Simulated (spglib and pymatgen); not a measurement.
# LiHS in Pmc2₁

Space group Pmc2₁ (No. 26); a = 6.101 Å, b = 3.923 Å, c = 7.833 Å, α = β = γ = 90.00°

```json
[
 {"atom": "Li", "site": "4c", "symmetry": "1", "x": "0.2498", "y": "0.4968", "z": "0.2485"},
 {"atom": "H", "site": "2a", "symmetry": "m..", "x": "0.0000", "y": "0.0105", "z": "0.9341"},
 {"atom": "H", "site": "2b", "symmetry": "m..", "x": "0.5000", "y": "0.1250", "z": "0.9990"},
 {"atom": "S", "site": "2a", "symmetry": "m..", "x": "0.0000", "y": "0.0031", "z": "0.7628"},
 {"atom": "S", "site": "2b", "symmetry": "m..", "x": "0.5000", "y": "0.5330", "z": "0.4996"}
]
```

In the conventional cell, repeated periodically, the S atom at (0.0000, 0.0031, 0.7628) of the first cell is removed; no atom relaxes.

Q: Give the symmetry of the changed crystal and its independent sites.

A: Monoclinic, point group m (order 2, from 4), Pearson symbol mP11. (No energy is implied.) Sites in one of the equivalent settings:

Space group Pm (No. 6); a = 3.923 Å, b = 6.101 Å, c = 7.833 Å, α = 90.00°, β = 90.00°, γ = 90.00°

| atom | site | symmetry | x | y | z |
|---|---|---|---|---|---|
| Li | 2c | 1 | 0.5032 | 0.2498 | 0.7515 |
| Li | 2c | 1 | 0.4968 | 0.2498 | 0.2515 |
| H | 1a | m | 0.9895 | 0.0000 | 0.0659 |
| H | 1a | m | 0.0105 | 0.0000 | 0.5659 |
| H | 1b | m | 0.1250 | 0.5000 | 0.5010 |
| H | 1b | m | 0.8750 | 0.5000 | 0.0010 |
| S | 1a | m | 0.0031 | 0.0000 | 0.7372 |
| S | 1b | m | 0.4670 | 0.5000 | 0.5004 |
| S | 1b | m | 0.5330 | 0.5000 | 0.0004 |

The structure is the DFT-relaxed one (GGA, GGA+U or r2SCAN) of Materials Project entry mp-644419. By spglib and pymatgen, symprec 0.01 Å.
